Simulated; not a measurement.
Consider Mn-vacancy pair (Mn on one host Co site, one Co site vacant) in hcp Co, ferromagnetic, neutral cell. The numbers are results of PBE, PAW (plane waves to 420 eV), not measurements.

Cell of 36 host sites held at the relaxed PBE lattice; a 2×2×2 k-point mesh shifted by half a step along c; Fermi-Dirac width 0.10 eV, spin-polarised; finite-size errors left in. No zero-point or tunnelling terms. The spin state grew from a typed start, and others were not tried. Forms of the defect that were not tried may lie lower.

Barriers: single points on a 4×4×4 k-point mesh shifted by half a step along c at the bands' geometries (they differ from the bands' own by up to 0.07 eV, and are uncertain by about as much).

Relaxed starting cell (atoms counted from 1):

```yaml
crystal:
  lattice:
    - [7.47875, 0.00000, 0.00000]
    - [-3.73938, 6.47679, 0.00000]
    - [0.00000, 0.00000, 8.06523]
  atoms:
    - { symbol: Mn, position: [0.11186, 0.22881, 0.12434], spin: -3.0 }
    - { symbol: Co, position: [0.11341, 0.22536, 0.62434], spin: 1.6 }
    - { symbol: Co, position: [0.11237, 0.55709, 0.62436], spin: 1.6 }
    - { symbol: Co, position: [0.11375, 0.88814, 0.12433], spin: 1.6 }
    - { symbol: Co, position: [0.11300, 0.88995, 0.62427], spin: 1.7 }
    - { symbol: Co, position: [0.44491, 0.22239, 0.12432], spin: 1.6 }
    - { symbol: Co, position: [0.44507, 0.22338, 0.62432], spin: 1.7 }
    - { symbol: Co, position: [0.44598, 0.55795, 0.12434], spin: 1.6 }
    - { symbol: Co, position: [0.44500, 0.55672, 0.62437], spin: 1.7 }
    - { symbol: Co, position: [0.44197, 0.88771, 0.12435], spin: 1.7 }
    - { symbol: Co, position: [0.44390, 0.88973, 0.62432], spin: 1.7 }
    - { symbol: Co, position: [0.77486, 0.22178, 0.12435], spin: 1.6 }
    - { symbol: Co, position: [0.77942, 0.22509, 0.62435], spin: 1.7 }
    - { symbol: Co, position: [0.77869, 0.55529, 0.12430], spin: 1.7 }
    - { symbol: Co, position: [0.77948, 0.55577, 0.62431], spin: 1.7 }
    - { symbol: Co, position: [0.77711, 0.88991, 0.12437], spin: 1.5 }
    - { symbol: Co, position: [0.77895, 0.89060, 0.62434], spin: 1.7 }
    - { symbol: Co, position: [0.22337, 0.11241, 0.37488], spin: 1.5 }
    - { symbol: Co, position: [0.22338, 0.11239, 0.87378], spin: 1.5 }
    - { symbol: Co, position: [0.22267, 0.44889, 0.37368], spin: 1.5 }
    - { symbol: Co, position: [0.22273, 0.44892, 0.87501], spin: 1.5 }
    - { symbol: Co, position: [0.22118, 0.77560, 0.37141], spin: 1.7 }
    - { symbol: Co, position: [0.22118, 0.77565, 0.87712], spin: 1.7 }
    - { symbol: Co, position: [0.55628, 0.11242, 0.37509], spin: 1.7 }
    - { symbol: Co, position: [0.55629, 0.11241, 0.87359], spin: 1.7 }
    - { symbol: Co, position: [0.55653, 0.44573, 0.37438], spin: 1.6 }
    - { symbol: Co, position: [0.55653, 0.44572, 0.87430], spin: 1.6 }
    - { symbol: Co, position: [0.55639, 0.77881, 0.37398], spin: 1.6 }
    - { symbol: Co, position: [0.55638, 0.77882, 0.87472], spin: 1.6 }
    - { symbol: Co, position: [0.88870, 0.11228, 0.37441], spin: 1.5 }
    - { symbol: Co, position: [0.88876, 0.11228, 0.87432], spin: 1.5 }
    - { symbol: Co, position: [0.89282, 0.44688, 0.37021], spin: 1.7 }
    - { symbol: Co, position: [0.89281, 0.44687, 0.87839], spin: 1.7 }
    - { symbol: Co, position: [0.89006, 0.77890, 0.37384], spin: 1.6 }
    - { symbol: Co, position: [0.89003, 0.77889, 0.87483], spin: 1.6 }
```

End state 1 differs by these moves (Å; atoms that move under 0.08 Å are left out):

```csv
atom,element,Δx,Δy,Δz
1,Mn,-1.21,2.09,0.00
```

Task: What is the computed forward and backward barriers to end state 1 (PBE, PAW)?

Result: forward 0.78 eV, backward 0.78 eV; at the saddle point atom 1 has neighbours Co at 2.29, 2 Co at 2.32, Co at 2.45, 4 Co at 2.65 Å. The saddle point's order was not checked, and it lies on a symmetry element of the cell, where a band can be held.
